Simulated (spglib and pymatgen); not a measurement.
Consider the following.

```cif
data_Ca4Nd2O12Ta2
_chemical_formula_sum 'Ca4 Nd2 Ta2 O12'
_space_group_name_H-M_alt 'P 1'
_space_group_IT_number 1
_cell_length_a 5.65929
_cell_length_b 5.93605
_cell_length_c 9.95244
_cell_angle_alpha 90.000
_cell_angle_beta 124.439
_cell_angle_gamma 90.000
loop_
_space_group_symop_operation_xyz
  'x, y, z'
loop_
_atom_site_label
_atom_site_type_symbol
_atom_site_fract_x
_atom_site_fract_y
_atom_site_fract_z
_atom_site_occupancy
Ca1 Ca 0.49980 0.75300 0.50050 1
Ca2 Ca 0.49980 0.24700 0.00050 1
Ca3 Ca 0.26920 0.80460 0.75520 1
Ca4 Ca 0.26920 0.19540 0.25520 1
Nd1 Nd 0.72950 0.69340 0.24450 1
Nd2 Nd 0.72950 0.30660 0.74450 1
Ta1 Ta 0.99840 0.24900 0.49860 1
Ta2 Ta 0.99840 0.75100 0.99860 1
O1 O 0.10890 0.19320 0.72920 1
O2 O 0.10890 0.80680 0.22920 1
O3 O 0.88650 0.30750 0.27070 1
O4 O 0.88650 0.69250 0.77070 1
O5 O 0.75990 0.03600 0.92790 1
O6 O 0.75990 0.96400 0.42790 1
O7 O 0.24350 0.46890 0.07140 1
O8 O 0.24350 0.53110 0.57140 1
O9 O 0.34590 0.07500 0.55380 1
O10 O 0.34590 0.92500 0.05380 1
O11 O 0.65830 0.42790 0.44810 1
O12 O 0.65830 0.57210 0.94810 1
```

### Question
What is the symmetry of this crystal? Give space group, standard cell and sites.

### Answer
Monoclinic, point group m, Pearson symbol mP20; the primitive cell holds 20 atoms. Sites, in one of the equivalent choices of origin:

Space group Pc (No. 7); a = 5.659 Å, b = 5.936 Å, c = 9.952 Å, α = 90.00°, β = 124.44°, γ = 90.00°

| atom | site | symmetry | x | y | z |
|---|---|---|---|---|---|
| Ca | 2a | 1 | 0.4998 | 0.2470 | 0.0005 |
| Ca | 2a | 1 | 0.2692 | 0.1954 | 0.2552 |
| Nd | 2a | 1 | 0.7295 | 0.6934 | 0.2445 |
| Ta | 2a | 1 | 0.9984 | 0.2490 | 0.4986 |
| O | 2a | 1 | 0.1089 | 0.1932 | 0.7292 |
| O | 2a | 1 | 0.8865 | 0.3075 | 0.2707 |
| O | 2a | 1 | 0.7599 | 0.0360 | 0.9279 |
| O | 2a | 1 | 0.2435 | 0.4689 | 0.0714 |
| O | 2a | 1 | 0.3459 | 0.0750 | 0.5538 |
| O | 2a | 1 | 0.6583 | 0.4279 | 0.4481 |

Structure: Materials Project mp-1227405, relaxed with DFT. Analysis: spglib and pymatgen, 0.01 Å.
